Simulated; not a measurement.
# Al2Te2 monolayer in a perpendicular field

What dipole does a perpendicular field induce in the Al2Te2 monolayer, and does the gap follow? A positive field points along +c.

Calculated with an electronic-structure code; plane-wave DFT, PBEsol-D3(BJ), built-in PAW, in the first sound run; inputs show where later runs differ.

This is a report of a sequence of runs, with most program output left out.

### Step 1. Set-up

The cell holds 4 atoms: 2 Te and 2 Al. Its edges and angles: a = 4.087 Å, b = 4.087 Å, c = 40.397 Å, α = 90.0°, β = 90.0°, γ = 120.0°. Vacuum lies along c.

### Step 2. Relaxing the slab

The starting cell is a guess, so the in-plane lattice and the atoms are relaxed first, with the slab cut off from its images along the normal.

The input, input.yaml:

```yaml
crystal:
  lattice:
    - [4.0872, 0.0, 0.0]
    - [-2.0436, 3.5396190303, 0.0]
    - [0.0, 0.0, 40.3968387889]
  atoms:
    - { symbol: Te, position: [0.3333333333, 0.6666666667, 0.4418662582] }
    - { symbol: Al, position: [0.0, 0.0, 0.4700471612] }
    - { symbol: Al, position: [0.0, 0.0, 0.5299528388] }
    - { symbol: Te, position: [0.3333333333, 0.6666666667, 0.5581337418] }
  periodic: [true, true, false]
kpoints:
  mp_grid: { grid: [12, 12, 1] }
hamiltonian:
  xc: pbesol
  dispersion: d3bj
scf:
  occupations: { method: fermi_dirac, width: 0.05 }
  convergence: { dr2_threshold: 1.0e-09 }
relax:
  f_tol: 0.004
  max_steps: 90
  cell: {}
output:
  write_potential: true
  write_density: true
  volumetric_format: npy
```

Command:

```
$ dft run input.yaml --threads 2 --pin off --max-ram 3072MiB --backend cpu --events-out ev --progress --plain --runs-dir out
```

Elapsed: 74 s, on 2 threads of Arm Neoverse V1, shared host; peak memory 0.75 GiB; 2.4 min of CPU time.

Step by step:

```csv
step,energy less that of the first step (eV),largest force component (eV/Å),volume (Å³)
1,0.0000,0.7751,584.43
2,-0.1390,0.6008,580.89
3,-0.1683,0.1389,572.24
4,-0.1743,0.0143,563.32
5,-0.1744,0.0033,562.82
6*,-0.1736,0.0032,562.82
```

Relaxation steps marked * repeat the geometry before them on a plane-wave basis chosen anew for their cell, so energy and pressure can jump there.

Forces are held to the 12 operations that the run works with; a distortion that breaks them can't arise in this run.

```csv
cell as run,before,after,change
a (Å),4.087,4.011,-1.9 %
b (Å),4.087,4.011,-1.9 %
```

The atoms that moved most (Å, along periodic axes as changes of fractional coordinates times the final cell, across vacuum about the mean position):

```csv
atom,dx,dy,dz,length
Te1,0.000,0.000,-0.220,0.220
Te4,0.000,0.000,0.220,0.220
Al3,0.000,0.000,0.062,0.062
Al2,0.000,0.000,-0.062,0.062
```

Final coordinates:

```xyz
4
Lattice="4.0109 0.0000 0.0000 -2.0055 3.4736 0.0000 0.0000 0.0000 40.3968" Properties=species:S:1:pos:R:3
Te    0.0000    2.3157   17.6300
Al    0.0000    0.0000   18.9264
Al    0.0000    0.0000   21.4704
Te    0.0000    2.3157   22.7668
```

The lattice constant a goes from 4.087 to 4.011 Å.

### Step 3. Atoms held, field 0, start network

A sawtooth potential applies the field, turning back in the middle of the vacuum. With the dipole correction the typed value is the field outside the slab. The induced dipole is small, so the SCF threshold is tight.

The cell differs from the one that the last finished run ended in (c 40.397 → 23.137 Å).

The input, input.yaml:

```yaml
crystal:
  lattice:
    - [4.0109362712, 0.0, 0.0]
    - [-2.0054681356, 3.4735727038, 0.0]
    - [0.0, 0.0, 23.1367861411]
  atoms:
    - { symbol: Te, position: [0.3333333333, 0.6666666667, 0.3889909318] }
    - { symbol: Al, position: [0.0, 0.0, 0.4450229453] }
    - { symbol: Al, position: [0.0, 0.0, 0.5549770547] }
    - { symbol: Te, position: [0.3333333333, 0.6666666667, 0.6110090682] }
kpoints:
  mp_grid: { grid: [12, 12, 1] }
  band_path:
    path: [[0, 0, 0], [0.5, 0, 0], [0.33333333, 0.33333333, 0], [0, 0, 0]]
    npoints: 16
hamiltonian:
  xc: pbesol
  dispersion: d3bj
scf:
  occupations: { method: fermi_dirac, width: 0.05 }
  convergence: { dr2_threshold: 1.0e-10 }
efield:
  axis: 3
  dipole_correction: true
  ramp_position: 0.97
  ramp_width: 0.06
  amplitude: 0
output:
  dos: { projected: true, e_range: [-6, 5] }
  bader: true
  write_potential: true
  write_density: true
  volumetric_format: npy
  elf: true
```

Elapsed: 31 s, on 2 threads; peak memory 0.55 GiB.

This step gave:

```yaml
dipole_along_the_normal: -6.54e-7 e·Å
gap_along_the_path: 1.808 eV
smallest_direct_gap_along_the_path: 2.405 eV
ionisation_energy_upper_face: 5.437 eV
electron_affinity_upper_face: 3.629 eV
gap_the_smaller_of_path_and_mesh: 1.808 eV
```

Running mean over a fixed 2.7 Å (it still follows the layers) of the planar mean; the ramp of the sawtooth is left out. The electron's electrostatic potential energy less the Fermi level by z:

z (Å), electron's electrostatic potential energy less the Fermi level (eV) and a bar from the least value:
```
        4       4.49 ##############################
        5       4.49 ##############################
        6       4.42 ##############################
        7       3.38 #########################
        8       1.37 ################
        9      -1.87 ##
       10      -2.30 
       11      -1.29 ####
       12      -1.09 #####
       13      -2.14 #
       14      -2.17 #
       15       0.94 ##############
       16       3.06 ########################
       17       4.38 ##############################
       18       4.48 ##############################
       19       4.49 ##############################
       20       4.49 ##############################
```

The density of states has structure finer than the step of the table below, so its rows give means over 0.2 eV, whole bins alone (the curve runs from -6 to 2.55 eV). Peaks (eV: height): -5.75: 8.22, -5.67: 6.74, -3.79: 12.0, -2.86: 6.80, -2.33: 10.7, -2.09: 4.99, -0.95: 4.88.

The density of states by energy, zero at the Fermi level of the run, which the smearing sets inside the gap; means over each step:

```csv
energy (eV),density of states (states/eV a cell)
-5.8,4.99
-5.6,2.36
-5.4,0.896
-5.2,0.716
-5.0,0.560
-4.8,0.520
-4.6,0.470
-4.4,0.782
-4.2,1.08
-4.0,2.01
-3.8,6.42
-3.6,1.90
-3.4,1.44
-3.2,2.48
-3.0,3.55
-2.8,4.49
-2.6,3.74
-2.4,5.51
-2.2,3.82
-2.0,3.80
-1.8,2.68
-1.6,2.31
-1.4,2.05
-1.2,1.70
-1.0,2.23
-0.8,0
-0.6,0
-0.4,0
-0.2,0
0.0,0
0.2,0
0.4,0
0.6,0
0.8,0.0223
1.0,1.38
1.2,2.74
1.4,2.06
1.6,1.92
1.8,1.83
2.0,1.85
2.2,2.09
2.4,3.02
```

Projected DOS per atom over height of the atomic layer and energy from the Fermi level. Layers: Te Al Al Te from below.

Ten even steps from '0' (0.00 states/eV) to '9' (1.94 states/eV), each cell a mean:
```
1331
1221
1221
2332
0000
0000
0000
0000
0000
3113
3113
5335
9229
7227
5225
2112
7447
1001
0000
0000
1111
4554
```
Columns: height of the atomic layer (Å) from 9 to 14.1 (not evenly spaced); rows upwards: energy from the Fermi level (eV) from -5.96 to 2.5.

The electronic bands at the labelled points (eV, zero at the Fermi level of the run, which the smearing sets inside the gap):

```csv
point,band 16,band 17,band 18,band 19,band 20,band 21,band 22,band 23
Γ,-1.23,-1.11,-1.11,-1.06,1.96,2.21,3.02,3.02
halfway,-2.96,-2.00,-1.83,-1.06,1.40,2.22,3.34,3.62
M,-2.53,-2.38,-2.35,-2.12,0.93,1.37,2.48,2.56
halfway,-3.43,-3.07,-2.23,-2.09,1.27,2.08,2.95,3.53
K,-4.25,-2.84,-2.24,-2.11,0.86,2.39,3.09,3.66
halfway,-2.84,-2.73,-2.48,-1.09,1.98,2.77,3.03,4.08
Γ,-1.23,-1.11,-1.11,-1.06,1.96,2.21,3.02,3.02
```

ELF in the ca plane at fractional y = 0.667, with atoms of Te within 0.2 Å of it. It is the smooth field of the valence electrons, not physical close to the nuclei.

Ten even steps from '0' (0.00) to '9' (0.85), each cell a mean:
```
00000000000000001223456544566445665432100000
00000000000000000001234434677533432110000000
00000000000000000123455544566445554322100000
00000000000000124677778764343346887776531000
00000000000001368986667863111257866678875210
00000000000013589974235663100257642358997420
00000000000013699861003563100256410037998521
00000000000014699851003563100256410037998521
00000000000013689974225663100256532258997420
00000000000001468986557863111257765678975210
00000000000000135677778864333347887777642000
```
Columns run along c (16.0 Å, from fractional 0.07 to 0.76 of the cell), rows up along a (4.0 Å). Atoms in or near the plane, at fractional coordinates: Te at (0.39, 0.33), Te at (0.61, 0.33).

Electrostatic potential energy in the ca plane at fractional y = 0.667, with atoms of Te within 0.2 Å of it. With pseudopotentials it is smooth inside the atoms' cores, unlike the true potential.

Ten even steps from '0' (-19 eV) to '9' (6 eV), each cell a mean:
```
99999999999999999988877667788766677888999999
99999999999999999988887666788766678889999999
99999999999999999988877667788766677888999999
99999999999999999877666777888877766678899999
99999999999999998752013678888887520136899999
99999999999999998613750478899886126513789999
99999999999999998418993278999885089951789999
99999999999999998418994178999885089951789999
99999999999999998614860478899886138713789999
99999999999999998741003678888887510026899999
99999999999999999876556777888877765678899999
```
Columns run along c (16.0 Å, from fractional 0.07 to 0.76 of the cell; values clipped at the 3rd and 97th percentile), rows up along a (4.0 Å). Atoms in or near the plane, at fractional coordinates: Te at (0.39, 0.33), Te at (0.61, 0.33).

Valence density in the ca plane at fractional y = 0.667, with atoms of Te within 0.2 Å of it. It is the smooth field of the valence electrons, not physical close to the nuclei.

Ten steps, logarithmic in the rise over the least value, from '0' (0 e/Å³) to '9' (14 e/Å³), each cell a mean:
```
00000000000000000001111111100111111100000000
00000000000000000000111111111111111000000000
00000000000000000001111111100111111100000000
00000000000000000012222111000011222211000000
00000000000000000123433211000011234332100000
00000000000000001236774211000012357753100000
00000000000000001258996321000012489973200000
00000000000000001258996321000012489973200000
00000000000000001246874311000012368753100000
00000000000000000123443211000012234432100000
00000000000000000012222111000011222211000000
```
Columns run along c (16.0 Å, from fractional 0.07 to 0.76 of the cell), rows up along a (4.0 Å). Atoms in or near the plane, at fractional coordinates: Te at (0.39, 0.33), Te at (0.61, 0.33).

The gap is 1.81 eV, with the valence edge 5.44 eV and the conduction edge 3.63 eV under the upper vacuum level. Spin-orbit coupling, left out in this run, matters for the bands of elements this heavy.

### Step 4. Atoms held, field 0.05 V/Å

input.yaml, as its differences from that of step 3:

```diff
@@ -26,6 +26,4 @@
   ramp_width: 0.06
-  amplitude: 0
+  amplitude: 0.05
 output:
-  dos: { projected: true, e_range: [-6, 5] }
-  bader: true
   write_potential: true
@@ -33,2 +31 @@
   volumetric_format: npy
-  elf: true
```

Elapsed: 17 s, on 2 threads; peak memory 0.51 GiB; 33 s of CPU time.

The dipole is 0.0285 e·Å, and the gap 1.808 eV.

### Step 5. Single point, field -0.05 V/Å

input.yaml, as its differences from that of step 4:

```diff
@@ -26,3 +26,3 @@
   ramp_width: 0.06
-  amplitude: 0.05
+  amplitude: -0.05
 output:
```

Run time: 17 s. Hardware: 2 threads; peak memory 0.51 GiB.

The dipole is -0.0285 e·Å, and the gap 1.808 eV.

### Step 6. Atoms held, field 0.1 V/Å

input.yaml, as its differences from that of step 5:

```diff
@@ -24,5 +24,5 @@
   dipole_correction: true
-  ramp_position: 0.97
-  ramp_width: 0.06
-  amplitude: -0.05
+  ramp_position: 0.9602
+  ramp_width: 0.0795
+  amplitude: 0.1
 output:
```

Elapsed: 17 s, on 2 threads; peak memory 0.51 GiB.

The dipole is 0.0570 e·Å, and the gap 1.808 eV.

### Step 7. Single point, field 0.2 V/Å

input.yaml, as its differences from that of step 6:

```diff
@@ -26,3 +26,3 @@
   ramp_width: 0.0795
-  amplitude: 0.1
+  amplitude: 0.2
 output:
```

It took 17 s on 2 threads; peak memory 0.51 GiB; 33 s of CPU time.

The dipole is 0.114 e·Å, and the gap 1.808 eV.

### Step 8. Single point, field 0.3 V/Å

input.yaml, as its differences from that of step 7:

```diff
@@ -24,6 +24,8 @@
   dipole_correction: true
-  ramp_position: 0.9602
-  ramp_width: 0.0795
-  amplitude: 0.2
+  ramp_position: 0.9571
+  ramp_width: 0.0857
+  amplitude: 0.3
 output:
+  dos: { projected: true, e_range: [-6, 5] }
+  bader: true
   write_potential: true
@@ -31 +33,2 @@
   volumetric_format: npy
+  elf: true
```

It took 37 s on 2 threads; peak memory 0.53 GiB; 74 s of CPU time.

The dipole is 0.171 e·Å, and the gap 1.807 eV.

### Step 9. Response, atoms held

This step: plane-wave DFT, PBEsol-D3(BJ), built-in PAW; response to a field along the normal, atoms held.

The dipoles give the slope, and the difference of two potentials shows where the field is screened.

Numbers from this step:

| Item | Value |
| --- | --- |
| equivalent conductor thickness p/(ε₀AE) | 7.404 Å |
| distance between the outer atoms | 5.137 Å |

Dipole of the cell against applied field:

```csv
applied field (V/Å),dipole of the cell (e·Å)
-0.050,-0.0285
0.000,-6.5e-7
0.050,0.0285
0.100,0.0570
0.200,0.114
0.300,0.171
```

Local field over the applied field, running mean. From the potentials at -0.05 and 0.05 V/Å; running mean over 2.5 Å. Local field over applied field against z:

```csv
z (Å),local field over applied field
4.05,0.999
4.48,0.997
4.92,0.993
5.21,0.988
5.64,0.972
6.07,0.936
6.51,0.866
6.94,0.753
7.23,0.660
7.66,0.507
8.10,0.353
8.53,0.212
8.97,0.112
9.40,0.0707
9.69,0.0682
10.12,0.0764
10.56,0.0923
10.99,0.118
11.42,0.141
11.71,0.141
12.15,0.118
12.58,0.0923
13.01,0.0764
13.45,0.0682
13.74,0.0707
14.17,0.112
14.61,0.212
15.04,0.353
15.47,0.507
15.91,0.660
16.20,0.753
16.63,0.866
17.06,0.936
17.50,0.972
17.93,0.988
18.22,0.993
18.65,0.997
19.09,0.999
```

Electrons, planar mean, per unit field. The induced electron density by z:

```csv
z (Å),induced electron density (e/Å³ per V/Å)
4.5,1.2e-5
5.0,3.6e-5
5.5,1.0e-4
6.0,2.7e-4
6.5,7.1e-4
7.0,0.00167
7.5,0.00301
8.0,0.00312
8.5,0.00128
9.0,7.6e-4
9.5,1.4e-4
10.0,-0.00108
10.5,-9.4e-4
11.0,5.4e-4
11.5,1.5e-4
12.0,-6.4e-4
12.5,5.1e-4
13.0,0.00132
13.5,6.9e-5
14.0,-5.3e-4
14.5,-0.00110
15.0,-0.00266
15.5,-0.00328
16.0,-0.00203
16.5,-9.1e-4
17.0,-3.6e-4
17.5,-1.3e-4
18.0,-4.8e-5
18.5,-1.6e-5
19.0,-5.5e-6
```

The smaller of the gaps on the path and on the k-mesh, counted as 0 under 0.03 eV. The gap stays at 1.81 eV for applied field from -0.05 to 0.3 V/Å.

By hand: between -0.05 and 0.05 V/Å the dipole changes by 0.05700 e·Å, a slope of 0.5700 e·Å²/V. A perfect conductor of thickness t has p = ε₀AEt, so t = 180.95 × 0.5700 / 13.932 = 7.40 Å (e/ε₀ = 180.95 V·Å, A in Å²).

The induced dipole is that of a conductor 7.40 Å thick.

### Step 10. With spin-orbit coupling

This step: plane-wave DFT, PBE, fully relativistic PAW with spin-orbit coupling.

Heavy atoms split their bands by spin-orbit coupling, so this run uses fully relativistic files and two-component states.

The input, input.yaml:

```yaml
crystal:
  lattice:
    - [4.0109362712, 0.0, 0.0]
    - [-2.0054681356, 3.4735727038, 0.0]
    - [0.0, 0.0, 23.1367861411]
  atoms:
    - { symbol: Te, position: [0.3333333333, 0.6666666667, 0.3889909318] }
    - { symbol: Al, position: [0.0, 0.0, 0.4450229453] }
    - { symbol: Al, position: [0.0, 0.0, 0.5549770547] }
    - { symbol: Te, position: [0.3333333333, 0.6666666667, 0.6110090682] }
kpoints:
  mp_grid: { grid: [12, 12, 1] }
  band_path: { path: [[0, 0, 0], [0.12, 0, 0]], npoints: 24 }
hamiltonian:
  xc: pbe
  pseudopotentials: { kind: paw_fr }
magnetization:
  noncollinear: true
  spin_orbit: true
scf:
  occupations: { method: fermi_dirac, width: 0.05 }
  convergence: { dr2_threshold: 1.0e-09 }
efield:
  axis: 3
  dipole_correction: true
  ramp_position: 0.97
  ramp_width: 0.06
  amplitude: 0
output:
  write_potential: true
  write_density: true
  volumetric_format: npy
```

Run time: 95 s. Hardware: 2 threads; peak memory 1.3 GiB; 3.2 min of CPU time.

Numbers from this step:

| Property | Result |
| --- | --- |
| dipole along the normal | -1.85e-5 e·Å |
| gap along the path | 2.846 eV |
| smallest direct gap along the path | 2.846 eV |
| gap, the smaller of path and mesh | 1.707 eV |

Electronic bands along the path, in eV, zero at the Fermi level of the run, which the smearing sets inside the gap:

```csv
point,band 35,band 36,band 37,band 38,band 39,band 40,band 41,band 42
Γ,-0.95,-0.95,-0.89,-0.89,1.95,1.95,2.22,2.22
halfway,-1.09,-1.09,-0.92,-0.92,2.19,2.19,2.43,2.43
end,-1.37,-1.37,-0.94,-0.94,2.25,2.25,2.57,2.57
```

The gap is 1.71 eV. The band edges sampled here don't span that gap, so no ionisation energy or affinity is read off.

### Step 11. Spin splitting near the zone centre, field 0

This step: plane-wave DFT, PBE, fully relativistic PAW with spin-orbit coupling; spin splitting near the zone centre.

Levels that meet at the zone centre are followed outwards; a split that grows in proportion to k gives the Rashba parameter as ΔE/2k.

Numbers from this step:

```yaml
largest_split_over_2k_that_stays_linear_in_k: 0 eV Å
```

Groups of levels that meet at the zone centre and whose split, tested at two k, grows in proportion to k or stays under 1 meV; groups that fail this test are left out. Spin splitting, by row:

```csv
level at the first point (eV from the Fermi level),states,split at k = 0.027 1/A (eV),split over 2k (eV Å)
-1.677,2,1.00e-4,0
-1.57,2,0,0
-1.026,2,0,0
-0.948,2,0,0
-0.8918,2,0,0
1.954,2,0,0
2.218,2,0,0
```

[end of part 1 of 2]

[Logs are printed without paths, hosts, clocks, repeated set-up lines and the standing remarks that a program may print on its own settings, such as how far it seeks lower states.]

[Hosts, paths, dates, database ids (printed as entryN), source tags and the programs' standing remarks are cut or masked in the printed files.]

[Maps of the electrostatic potential energy from the program leave out the sawtooth potential of an applied field or a dipole correction, so their vacuum need not be flat; planar profiles and work functions include it.]

[The density of states shown here was stored with 400 of the rows of the run's finer table, so its peaks can read low, often by over a quarter, or be missed, and its means over a window can be off by a tenth or more.]
